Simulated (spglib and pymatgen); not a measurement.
```
Pr2Fe2Se2O3
1.0
   -2.05718     2.05718     9.47041
    2.05718    -2.05718     9.47041
    2.05718     2.05718    -9.47041
Pr Fe Se O
2 2 2 3
Direct
  0.31257   0.31257   0.00000
  0.68743   0.68743   0.00000
  0.50000   0.00000   0.50000
  0.00000   0.50000   0.50000
  0.90135   0.90135   0.00000
  0.09865   0.09865   0.00000
  0.25000   0.75000   0.50000
  0.75000   0.25000   0.50000
  0.50000   0.50000   0.00000
```

Question: Compute the reciprocal basis b1, b2, b3 (a_i·b_j = 2π δ_ij).

Answer: rows in 1/Å:
```
0.0000  1.5271  0.3317
1.5271  0.0000  0.3317
1.5271  1.5271  0.0000
```

Zone volume 1.547 Å⁻³.

Question: Reduce the Γ-centred 16×16×16 Monkhorst–Pack mesh by symmetry and time reversal: how many points are left?

Answer: 349 of 4096.

Question: Which high-symmetry points and path would a band plot use?

Answer: One answer among several that fit: the path of Hinuma et al. (seekpath, lattice type tI2): Γ–X, X–P, P–N, N–Γ, Γ–M, M–S, S_0–Γ, X–R, G–M.

```json
[
 {"point": "Γ", "k1": "0.0000", "k2": "0.0000", "k3": "0.0000"},
 {"point": "X", "k1": "0.0000", "k2": "0.0000", "k3": "0.5000"},
 {"point": "P", "k1": "0.2500", "k2": "0.2500", "k3": "0.2500"},
 {"point": "N", "k1": "0.0000", "k2": "0.5000", "k3": "0.0000"},
 {"point": "M", "k1": "0.5000", "k2": "0.5000", "k3": "-0.5000"},
 {"point": "S", "k1": "0.2618", "k2": "0.7382", "k3": "-0.2618"},
 {"point": "S_0", "k1": "-0.2618", "k2": "0.2618", "k3": "0.2618"},
 {"point": "R", "k1": "-0.0236", "k2": "0.0236", "k3": "0.5000"},
 {"point": "G", "k1": "0.5000", "k2": "0.5000", "k3": "-0.0236"}
]
```

Structure: Materials Project mp-1080777, relaxed with DFT. Analysis: spglib and pymatgen, 0.01 Å.
